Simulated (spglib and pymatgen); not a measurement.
Space group Cm (No. 8); a = 5.927 Å, b = 32.765 Å, c = 5.938 Å, α = 90.00°, β = 119.66°, γ = 90.00°

```csv
atom,site,symmetry,x,y,z
Na,4b,1,0.0587,0.2705,0.9484
Na,4b,1,0.4983,0.4115,0.8074
Na,4b,1,0.0341,0.3622,0.9455
Na,4b,1,0.4607,0.0458,0.3876
Na,4b,1,0.0027,0.1763,0.5354
Na,4b,1,0.4606,0.1372,0.4136
Na,4b,1,0.0337,0.4539,0.9233
Na,4b,1,0.4461,0.2245,0.3744
Na,2a,m,0.4982,0.5000,0.5113
Al,4b,1,0.4972,0.3197,0.0076
Al,4b,1,0.4967,0.4098,0.3257
Al,2a,m,0.4968,0.5000,0.9948
O,2a,m,0.2831,0.0000,0.9800
O,4b,1,0.0048,0.2165,0.2309
O,4b,1,0.4975,0.3703,0.1237
O,4b,1,0.4966,0.4567,0.1737
O,4b,1,0.2819,0.0930,0.6249
O,2a,m,0.2112,0.5000,0.6957
O,4b,1,0.2096,0.3142,0.7093
O,4b,1,0.2803,0.1855,0.9846
O,4b,1,0.2114,0.4069,0.3421
```

### Question
With the formal charges Na +1, Al +3, O -2, give the electrostatic site potentials and the Ewald energy per formula unit.

### Answer
Ewald energy -743.20 eV per Na17Al5O16 (-71708 kJ/mol). Potentials: Na (4b at 0.059, 0.270, 0.948) -11.26 V, Na (4b at 0.498, 0.412, 0.807) -9.58 V, Na (4b at 0.034, 0.362, 0.946) -11.77 V, Na (4b at 0.461, 0.046, 0.388) -11.42 V, Na (4b at 0.003, 0.176, 0.535) -10.53 V, Na (4b at 0.461, 0.137, 0.414) -11.66 V, Na (4b at 0.034, 0.454, 0.923) -11.42 V, Na (4b at 0.446, 0.224, 0.374) -12.71 V, Na (2a) -9.27 V, Al (4b at 0.497, 0.320, 0.008) -36.39 V, Al (4b at 0.497, 0.410, 0.326) -35.83 V, Al (2a) -35.71 V, O (2a at 0.283, 0.000, 0.980) 23.08 V, O (4b at 0.005, 0.217, 0.231) 22.38 V, O (4b at 0.498, 0.370, 0.124) 26.41 V, O (4b at 0.497, 0.457, 0.174) 26.82 V, O (4b at 0.282, 0.093, 0.625) 22.91 V, O (2a at 0.211, 0.500, 0.696) 23.07 V, O (4b at 0.210, 0.314, 0.709) 22.25 V, O (4b at 0.280, 0.186, 0.985) 22.26 V, O (4b at 0.211, 0.407, 0.342) 22.90 V (zero of potential: the cell average). This is the point-charge term alone, without repulsion, polarisation or covalency.

Coordinates from mp-559916 of the Materials Project (computed, not measured). Worked out with spglib and pymatgen to 0.01 Å.
